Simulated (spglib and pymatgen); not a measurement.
Space group Cmcm (No. 63); a = 3.707 Å, b = 13.896 Å, c = 15.126 Å, α = 90.00°, β = 90.00°, γ = 90.00°

```tsv
atom	site	symmetry	x	y	z
Ta	4c	m2m	0.0000	0.5089	0.2500
Ni	4a	2/m..	0.0000	0.0000	0.0000
Te	8f	m..	0.0000	0.6000	0.0747
Te	8f	m..	0.0000	0.0978	0.6445
Te	4c	m2m	0.0000	0.1631	0.2500
```

Generate every atomic position in the conventional cell.

28 atoms, in fractional coordinates:

| atom | x | y | z |
|---|---|---|---|
| Ta | 0.0000 | 0.4911 | 0.7500 |
| Ta | 0.0000 | 0.5089 | 0.2500 |
| Ta | 0.5000 | 0.0089 | 0.2500 |
| Ta | 0.5000 | 0.9911 | 0.7500 |
| Ni | 0.0000 | 0.0000 | 0.0000 |
| Ni | 0.0000 | 0.0000 | 0.5000 |
| Ni | 0.5000 | 0.5000 | 0.0000 |
| Ni | 0.5000 | 0.5000 | 0.5000 |
| Te | 0.0000 | 0.4000 | 0.5747 |
| Te | 0.0000 | 0.4000 | 0.9253 |
| Te | 0.0000 | 0.6000 | 0.0747 |
| Te | 0.0000 | 0.6000 | 0.4253 |
| Te | 0.5000 | 0.1000 | 0.0747 |
| Te | 0.5000 | 0.1000 | 0.4253 |
| Te | 0.5000 | 0.9000 | 0.5747 |
| Te | 0.5000 | 0.9000 | 0.9253 |
| Te | 0.0000 | 0.0978 | 0.6445 |
| Te | 0.0000 | 0.0978 | 0.8555 |
| Te | 0.0000 | 0.9022 | 0.1445 |
| Te | 0.0000 | 0.9022 | 0.3555 |
| Te | 0.5000 | 0.4022 | 0.1445 |
| Te | 0.5000 | 0.4022 | 0.3555 |
| Te | 0.5000 | 0.5978 | 0.6445 |
| Te | 0.5000 | 0.5978 | 0.8555 |
| Te | 0.0000 | 0.1631 | 0.2500 |
| Te | 0.0000 | 0.8369 | 0.7500 |
| Te | 0.5000 | 0.3369 | 0.7500 |
| Te | 0.5000 | 0.6631 | 0.2500 |

Structure: Materials Project mp-8998, relaxed with DFT. Analysis: spglib and pymatgen, 0.01 Å.
